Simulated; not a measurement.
# Lattice dynamics of (ScN)2(CdO)2 [001] superlattice, started as rocksalt type, part 2 of 2

Aim: the vibrations of (ScN)2(CdO)2 [001] superlattice, started as rocksalt type, their spectra, and whether the structure is stable.

DFT PBE, scalar-relativistic, plane waves, PAW.

So far. Step 4 (Relaxing to small forces for the phonons): The largest force component left is 0.11 meV/Å and the pressure is 0.001 GPa, within the tolerances set. The cell now holds 12.49 Å³/atom. The relaxed cell has a = 3.286, c = 9.255 Å (conventional setting).

The structure was built from a prototype and need not be the compound's stable phase.

**5. Linear response at the zone centre**

The zone centre is the only wavevector solved here; it holds the modes that light can see, as far as symmetry allows. The response to a homogeneous field gives the Born charges and the dielectric tensor, and its change with displacement the Raman tensors.

Input file input.yaml:

```yaml
crystal:
  lattice:
    - [2.3234475949, 2.3234475949, 0.0]
    - [-2.3234475949, 2.3234475949, 0.0]
    - [0.0, 0.0, 9.2548508464]
  atoms:
    - { symbol: Cd, position: [0.0, 0.0, 0.493902476] }
    - { symbol: Cd, position: [0.5, 0.5, 0.756097524] }
    - { symbol: "N", position: [0.5, 0.5, 0.0119597614] }
    - { symbol: "N", position: [0.0, 0.0, 0.2380402386] }
    - { symbol: O, position: [0.5, 0.5, 0.4911724787] }
    - { symbol: O, position: [0.0, 0.0, 0.7588275213] }
    - { symbol: Sc, position: [0.0, 0.0, 0.0055030701] }
    - { symbol: Sc, position: [0.5, 0.5, 0.2444969299] }
kpoints:
  mp_grid: { grid: [12, 12, 4] }
hamiltonian:
  xc: pbe
scf:
  occupations: { method: fixed }
output:
  eigenvalues: true
phonons:
  method: dfpt
  dielectric: true
  rigid_motions: translations
  raman: true
```

On the command line:

```console
$ dft run input.yaml --threads 4 --pin off --max-ram 14336MiB --backend cpu --events-out ev --progress --plain --runs-dir out
```

Numbers of over 12 decimals in the logs are rounded to 6 here.

The program printed:

```text
[...]
Crystal: 8 atoms, lattice volume = 99.923 Å³
Basis set: ecut = 420 eV, 1975 PW (Γ), exchange–correlation on 48×48×128 points (8 copies of the dense FFT grid, shifted against one another)
Bands: 51, of which v1, the nominal top of the filled ones, is band 42 counted from 1 (41 counted from 0)
Symmetry: 16 space group operations
k-points: 164 of 576 (irreducible under 2 space group operations, time reversal used)
[...]
SCF iter   1: F=—  HF=-22689.831646 eV  |F-HF|=—  |Δ(HF+E_count)|=         —  Δρ=2.12e-3  dr2=8.22e-3  ethr=1.77e-3  ⟨swp⟩=4.5  Hψ=23679  notcnv=0  defer=850
[...]
SCF iter  10: F=-22689.830793 eV  HF=-22689.830793 eV  |F-HF|=1.46e-11  |Δ(HF+E_count)|=  2.95e-10  Δρ=1.10e-7  dr2=1.25e-11  ethr=1.00e-12  ⟨swp⟩=11.7  Hψ=40858  notcnv=0
SCF 1 converged in 10 iterations: F = -22689.830793 eV  dr2 = 1.25e-11
[...]
DFPT response loops at Γ: preconditioner auto → Resta (q_TF=auto, 2.650 Å⁻¹)  ε∞=11.5 (no band partly filled); β = 1.00, the filter's whole step (`scf.mixing.beta` (0.50) is not read by the response loops at its default; to damp them type it under 1.00, their step now; it binds the ground state too); Broyden in place of MSR1
── the response to a field inside a basis, on 14×14×6 k-points: an SCF that follows is theirs, and a resumed run solves both again ──
Bands: 43, of which v1, the nominal top of the filled ones, is band 42 counted from 1 (41 counted from 0)
k-points: 84
[...]
Eigensolver: Dense (84 Hₖ)
[...]
SCF 1 converged in 8 iterations: F = -22689.601041 eV  dr2 = 5.22e-11
[...]
WARN: field response: ε∞ stands inside a basis, on 14×14×6 points; the force constants stand on the 12×12×4 k-mesh, whose period is 10.37 times the interband length at k = (0.0000, 0.0000, 0.0000), direct gap 0.464 eV, under 14: take them and everything formed from them as unconverged, and compare with a denser kpoints.mp_grid
SCF converged after 10 iterations
Free energy (F): -22689.830793 eV
[...]
Internal energy: -22689.830793 eV  (E = F + TS)
E sigma→0 (E₀):  -22689.830793 eV
Fermi energy:    12.666244 eV
[...]
--- Band table (eV; the first three rows and the last of 164) ---
  k-point 0: bands = [... 38 lower, 11.8827, 11.8827, 12.6542, 12.6542, 13.1180, 13.3444, 14.6047, 15.6958, ... 5 higher]
  k-point 1: bands = [... 38 lower, 11.8820, 11.8820, 12.6602, 12.6602, 13.3446, 13.7676, 14.6045, 15.6373, ... 5 higher]
  k-point 2: bands = [... 38 lower, 11.8812, 11.8812, 12.6662, 12.6662, 13.3447, 14.4074, 14.6044, 15.4381, ... 5 higher]
  k-point 163: bands = [... 38 lower, 11.1060, 11.1060, 11.5750, 11.5750, 14.6793, 14.6793, 16.9039, 16.9039, ... 5 higher]
--- Phonons (Γ-DFPT): 8 representative perturbations + reference, on 164 of 576 k-points (Σ response iterations 30) ---
  k mesh reduced under 2 symmetry operations, with k and −k counted as one. Each operation leaves every solved perturbation unchanged. A smaller set is not considered because the run solves the response to a homogeneous field
  ASR residual: 3.575e-4 → 0.000e0 eV/Å²; symmetrization residual: 1.460e-5 eV/Å²
  ASR residual per site (eV/Å²): 7.62e-5 7.62e-5 1.08e-4 1.08e-4 1.97e-4 1.97e-4 3.57e-4 3.57e-4
  Γ frequencies (cm⁻¹): 0.00 0.00 0.00 85.09 85.09 103.25 103.25 139.47 139.47 141.36 169.36 191.08 191.08 200.12 267.11 267.11 289.15 334.17 334.17 352.76 352.76 379.91 571.39 588.27
  ε∞ (high-frequency dielectric tensor):
        8.372091     0.000000     0.000000
        0.000000     8.372091     0.000000
        0.000000     0.000000     7.688719
  ε⁰ (static dielectric tensor: ions relaxed, cell fixed):
       61.063106    -0.000000     0.000000
       -0.000000    61.063106    -0.000000
        0.000000    -0.000000    46.536572
[...]
site 1:
         2.42432   -0.00000   -0.00000
         0.00000    2.42432    0.00000
[...]
site 2:
[...]
site 3:
[...]
site 4:
[...]
site 5:
[...]
site 6:
[...]
0.00000    4.03590    0.00000
         0.00000   -0.00000    3.42410
    site 7:
         4.03590   -0.00000   -0.00000
         0.00000    4.03590    0.00000
         0.00000    0.00000    3.42410
  Z* charge neutrality: 2.317e-2 e pre-enforcement
  solved inside a basis spanned on kpoints, on 14×14×6 k-points transformed towards the longest dipole: ε∞ is read to err by 4.2e-2, Z* by 2.5e-2 e (field_mesh: kpoints solves on kpoints); Z* is corrected for what the basis lacks
  Raman tensors (in the event stream and the table raman_tensors.tsv): an entry may err by 5.5e0 Å², one of the second-order susceptibility by 3.4e-17 pm/V (basis, points and sum rule); their sum over the sites missed zero by 1.066e-14 Å² ahead of its enforcement
  optical modes at Γ without the LO–TO term, one row a degenerate level:
      ω (cm⁻¹)  modes    IR ((D/Å)²/amu)  static Raman (Å⁴/amu)  depolarisation
         85.09      2             0.0000                 0.2145           0.750
        103.25      2             6.0192                 0.0000               —
        139.47      2             0.0000                88.7498           0.750
        141.36      1             0.0000                70.7725           0.008
        169.36      1            33.1569                 0.0000               —
        191.08      2           154.4296                 0.0000               —
        200.12      1            24.6499                 0.0000               —
        267.11      2             0.0000               101.6475           0.750
        289.15      1             0.0000               154.1465           0.062
        334.17      2            15.9764                 0.0000               —
        352.76      2             0.0000                 1.8984           0.750
        379.91      1             0.0000              2217.4059           0.000
        571.39      1             0.0000              1297.4397           0.317
        588.27      1            16.7774                 0.0000               —
  optical modes at Γ + LO–TO along q̂ = [1.0000, 0.0000, 0.0000]:
      ω (cm⁻¹)  modes    IR ((D/Å)²/amu)  static Raman (Å⁴/amu)  depolarisation
         85.09      2             0.0000                 0.2145           0.750
        103.25      1             3.0096                 0.0000               —
        107.27      1             0.0355                 0.0000               —
        139.47      2             0.0000                88.7498           0.750
        141.36      1             0.0000                70.7725           0.008
        169.36      1            33.1569                 0.0000               —
        191.08      1            77.2148                 0.0000               —
        200.12      1            24.6499                 0.0000               —
        267.11      2             0.0000               101.6475           0.750
        289.15      1             0.0000               154.1465           0.062
        319.28      1             1.4972                 0.0000               —
        334.17      1             7.9882                 0.0000               —
        352.76      2             0.0000                 1.8984           0.750
[...]
519.90      1            86.6799                 0.0000               —
[...]
optical modes at Γ + LO–TO along q̂ = [0.0000, 1.0000, 0.0000]:
      ω (cm⁻¹)  modes    IR ((D/Å)²/amu)  static Raman (Å⁴/amu)  depolarisation
[...]
optical modes at Γ + LO–TO along q̂ = [0.0000, 0.0000, 1.0000]:
      ω (cm⁻¹)  modes    IR ((D/Å)²/amu)  static Raman (Å⁴/amu)  depolarisation
[...]
187.01      1             0.0723                 0.0000               —
        191.08      2           154.4296                 0.0000               —
        267.11      2             0.0000               101.6475           0.750
        289.15      1             0.0000               154.1465           0.062
        334.17      2            15.9764                 0.0000               —
        352.76      2             0.0000                 1.8984           0.750
        379.91      1             0.0000              2217.4059           0.000
        402.33      1            32.2389                 0.0000               —
        571.39      1             0.0000              1297.4397           0.317
        651.93      1            42.2731                 0.0000               —
```

It took 15 min on 4 threads of Arm Neoverse V2, shared host; peak memory 3.5 GiB.

Numbers from this step:

```yaml
sum_rule_residual_before_enforcement: 3.57e-4 eV/Å²
miss_of_the_charge_sum_rule: 0.02317 e
estimated_error_of_the_dielectric_tensor: 0.04194
estimated_error_of_the_born_charges: 0.02528 e
point_group: 4/mmm
highest_optical_mode_at_the_zone_centre_no_lo_to_term: 588.3 cm⁻¹
lowest_optical_zone_centre_mode: 85.09 cm⁻¹
mean_high_frequency_dielectric_constant: 8.144
largest_born_charge_third_of_the_trace: 3.832 e
mean_static_dielectric_constant: 56.22
top_of_the_zone_centre_spectrum_with_the_field: 651.9 cm⁻¹
```

Without the LO-TO term. Patterns of degenerate modes are one choice out of their space. The modes at Γ (shares of kinetic energy by element, %):

```csv
mode,frequency (cm⁻¹),symmetry,Cd %,N %,O %,Sc %
1,0.0,acoustic,60,7,9,24
2,0.0,acoustic,60,7,9,24
3,0.0,acoustic,60,7,9,24
4,85.1,Eg,91,0,7,1
5,85.1,Eg,91,0,7,1
6,103.2,Eu,29,3,1,67
7,103.2,Eu,29,3,1,67
8,139.5,Eg,1,18,0,81
9,139.5,Eg,1,18,0,81
10,141.4,A1g,99,1,0,0
11,169.4,A2u,32,14,45,9
12,191.1,Eu,4,84,3,9
13,191.1,Eu,4,84,3,9
14,200.1,A2u,7,1,37,54
15,267.1,Eg,2,76,5,18
16,267.1,Eg,2,76,5,18
17,289.1,A1g,0,2,20,78
18,334.2,Eu,8,5,87,0
19,334.2,Eu,8,5,87,0
20,352.8,Eg,6,6,87,0
21,352.8,Eg,6,6,87,0
22,379.9,A1g,0,4,79,17
23,571.4,A1g,1,94,1,4
24,588.3,A2u,0,77,9,13
```

Displacements in mode 5 (85.1 cm⁻¹), the largest set to 1:
```
Cd1 -0.13 -1.00  0.00
Cd2  0.13  1.00  0.00
N3   0.01  0.05  0.00
N4  -0.01 -0.05  0.00
O5  -0.10 -0.75  0.00
O6   0.10  0.75  0.00
Sc7  0.02  0.19  0.00
Sc8 -0.02 -0.19  0.00
```

Displacements in mode 19 (334.2 cm⁻¹), the largest set to 1:
```
Cd1  0.00 -0.11  0.00
Cd2  0.00 -0.11  0.00
N3   0.00 -0.26  0.00
N4   0.00 -0.26  0.00
O5   0.01  1.00  0.00
O6   0.01  1.00  0.00
Sc7  0.00  0.00  0.00
Sc8  0.00  0.00  0.00
```

Optical modes at the zone centre, without and with the macroscopic field of the longitudinal modes; each column is sorted by frequency, so a row need not hold one and the same mode. Modes with and without the field, by row:

```csv
rank among optical modes,no field (cm⁻¹),"q along (1, 0, 0) (cm⁻¹)","q along (0, 0, 1) (cm⁻¹)"
1,85.1,85.1,85.1
2,85.1,85.1,85.1
3,103.2,103.2,103.2
4,103.2,107.3,103.2
5,139.5,139.5,139.5
6,139.5,139.5,139.5
7,141.4,141.4,141.4
8,169.4,169.4,187
9,191.1,191.1,191.1
10,191.1,200.1,191.1
11,200.1,267.1,267.1
12,267.1,267.1,267.1
13,267.1,289.1,289.1
14,289.1,319.3,334.2
15,334.2,334.2,334.2
16,334.2,352.8,352.8
17,352.8,352.8,352.8
18,352.8,379.9,379.9
19,379.9,519.9,402.3
20,571.4,571.4,571.4
21,588.3,588.3,651.9
```

Born charge (rows field, columns displacement) (e), principal values of the symmetric part by kind of site:

```csv
atom,atoms with these values,low,middle,high,mean
Cd1,2,2.42,2.42,2.79,2.55
N3,2,-3.91,-3.91,-2.88,-3.57
O5,2,-3.33,-2.55,-2.55,-2.81
Sc7,2,3.42,4.04,4.04,3.83
```

In full for Sc7:

```
4.04 0.00 0.00
0.00 4.04 0.00
0.00 0.00 3.42
```

High-frequency dielectric tensor:

```
8.37 0.00 0.00
0.00 8.37 0.00
0.00 0.00 7.69
```

Static dielectric tensor (ions relaxed, fixed cell):

```
61.06  0.00  0.00
 0.00 61.06  0.00
 0.00  0.00 46.54
```

Transverse modes. Infrared lines, with heights relative to the strongest:

```csv
position (cm⁻¹),label,relative intensity
85,Eg,0.0
103,Eu,3.9
140,Eg,0.0
141,A1g,0.0
169,A2u,21
191,Eu,100
200,A2u,16
267,Eg,0.0
289,A1g,0.0
334,Eu,10
353,Eg,0.0
380,A1g,0.0
571,A1g,0.0
588,A2u,11
```

Activity x (w_L - w)^4 (n + 1)/w, 532 nm, 300 K; the tensors are static ones, while 532 nm light lies above the computed direct gap, where resonance would change the heights; modes without the macroscopic field alone. Lines of the Raman spectrum (strongest = 100):

```csv
position (cm⁻¹),label,relative intensity
85,Eg,0.1
103,Eu,0.0
140,Eg,20
141,A1g,15
169,A2u,0.0
191,Eu,0.0
200,A2u,0.0
267,Eg,7.8
289,A1g,10
334,Eu,0.0
353,Eg,0.1
380,A1g,100
571,A1g,33
588,A2u,0.0
```

Before it was imposed, the acoustic sum rule was missed by 3.6e-4 eV/Å² and the charge sum rule by 0.023 e. Small misses are needed for a sound result but don't prove that mesh and cutoff are converged. The lowest optical mode is real, 85.1 cm⁻¹.

The log warns of the k mesh: “the force constants stand on the 12×12×4 k-mesh, whose period is 10.37 times the interband length at k = (0.0000, 0.0000, 0.0000), direct gap 0.464 eV, under 14: take them and everything formed from them as unconverged”.

**6. Another isotope, element Cd, natural mass 112.414 amu**

An isotope changes the mass and not the force constants, so no new electronic calculation is needed; the shifts show which modes move this element.

The same force constants with the mass of Cd changed from 112.414 to 115.905 u (phonopy, no LO-TO term). Both lists are sorted by frequency; levels can cross, so a row need not hold one and the same mode. Modes under 3 cm⁻¹ are left out. Isotope shifts, by row:

```csv
q,rank,natural mass (cm⁻¹),changed mass (cm⁻¹)
0 0 0,4,85.09,83.91
0 0 0,5,85.09,83.91
0 0 0,6,103.2,102.8
0 0 0,7,103.2,102.8
0 0 0,8,139.5,139.2
0 0 0,9,139.5,139.4
0 0 0,10,141.4,139.4
0 0 0,11,169.4,168.5
0 0 0,12,191.1,191
0 0 0,13,191.1,191
0 0 0,14,200.1,199.9
0 0 0,15,267.1,267
0 0 0,16,267.1,267
0 0 0,17,289.1,289.1
0 0 0,18,334.2,333.8
0 0 0,19,334.2,333.8
0 0 0,20,352.8,352.4
0 0 0,21,352.8,352.4
0 0 0,22,379.9,379.9
0 0 0,23,571.4,571.3
0 0 0,24,588.3,588.3
```

A mode of this element alone would shift by -1.52 %. The highest zone-centre frequency without the field goes from 588.3 to 588.3 cm⁻¹ (-0.0 %). The product of the frequency ratios over all optical modes at Γ is 0.938; the product rule, (m/m′)^(3k/2) (M′/M)^(3/2) with k = 2 such atoms and M the mass of the cell, gives 0.938.

**7. Isotope substitution, element N, natural mass 14.007 amu**

The same for N, from 14.01 to 15.00 u.

The same force constants with the mass of N changed from 14.007 to 15.000 u (phonopy, no LO-TO term). Both lists are sorted by frequency; levels can cross, so a row need not hold one and the same mode. Modes under 3 cm⁻¹ are left out. Isotope shifts, by row:

```csv
q,rank,natural mass (cm⁻¹),changed mass (cm⁻¹)
0 0 0,4,85.09,85.09
0 0 0,5,85.09,85.09
0 0 0,6,103.2,103.1
0 0 0,7,103.2,103.1
0 0 0,8,139.5,138.6
0 0 0,9,139.5,138.6
0 0 0,10,141.4,141.3
0 0 0,11,169.4,168.5
0 0 0,12,191.1,185.7
0 0 0,13,191.1,185.7
0 0 0,14,200.1,200.1
0 0 0,15,267.1,260.3
0 0 0,16,267.1,260.3
0 0 0,17,289.1,289
0 0 0,18,334.2,333.6
0 0 0,19,334.2,333.6
0 0 0,20,352.8,352.1
0 0 0,21,352.8,352.1
0 0 0,22,379.9,379.4
0 0 0,23,571.4,553.4
0 0 0,24,588.3,573
```

A mode of this element alone would shift by -3.37 %. The highest zone-centre frequency without the field goes from 588.3 to 573.0 cm⁻¹ (-2.6 %). The product of the frequency ratios over all optical modes at Γ is 0.821; the product rule, (m/m′)^(3k/2) (M′/M)^(3/2) with k = 2 such atoms and M the mass of the cell, gives 0.821.

**8. Isotope substitution, element O, natural mass 15.999 amu**

The same for O, from 16.00 to 18.00 u.

A mode of this element alone would shift by -5.72 %. The highest zone-centre frequency without the field goes from 588.3 to 585.3 cm⁻¹ (-0.5 %). The product of the frequency ratios over all optical modes at Γ is 0.714; the product rule, (m/m′)^(3k/2) (M′/M)^(3/2) with k = 2 such atoms and M the mass of the cell, gives 0.714.

**9. Results**

```json
{"space group after relaxation (within 0.01 Å)": "P4/nmm", "volume per atom": "12.5 Å³", "gap on the k-mesh": "0.452 eV", "highest optical mode at the zone centre (no LO-TO term)": "588 cm⁻¹", "top of the zone-centre spectrum with the field": "652 cm⁻¹", "lowest optical zone-centre mode": "85.1 cm⁻¹", "mean high-frequency dielectric constant": "8.14", "mean static dielectric constant": "56.2", "largest Born charge (third of the trace)": "3.83 e", "imaginary modes at Γ (the only wavevector solved)": "none"}
```

In words: The structure is stable against zone-centre distortions, since no mode there is imaginary; runs at other wavevectors are not part of this account. Without the field, the optical modes at Γ span 85 to 588 cm⁻¹. The dispersion is not part of this account. The highest mode in this list at Γ, 588.3 cm⁻¹, is mostly motion of N (77 % of the kinetic energy). With the macroscopic field of the longitudinal modes the top of the zone-centre spectrum lies at 652 cm⁻¹, against 588 cm⁻¹ without it. Lattice motion raises the mean dielectric constant from 8.144 to 56.22. The strongest infrared line is at 191 cm⁻¹. Averaged over orientations, the strongest Raman line at 532 nm and 300 K is at 380 cm⁻¹. The tensors are the static, non-resonant ones, while 532 nm light (2.33 eV) lies above the computed gap. With the field response the log warns that the k mesh is coarse for the force constants too, so the frequencies may not be converged. The starting cell was built on a prototype and not taken from a measurement, so the phase need not exist. These are harmonic frequencies at zero temperature: anharmonic shifts, linewidths and thermal expansion are left out.

[Logs are printed without paths, hosts, clocks, repeated set-up lines and the standing remarks that a program may print on its own settings, such as how far it seeks lower states.]

[Hosts, paths, dates, database ids (printed as entryN), source tags and the programs' standing remarks are cut or masked in the printed files.]
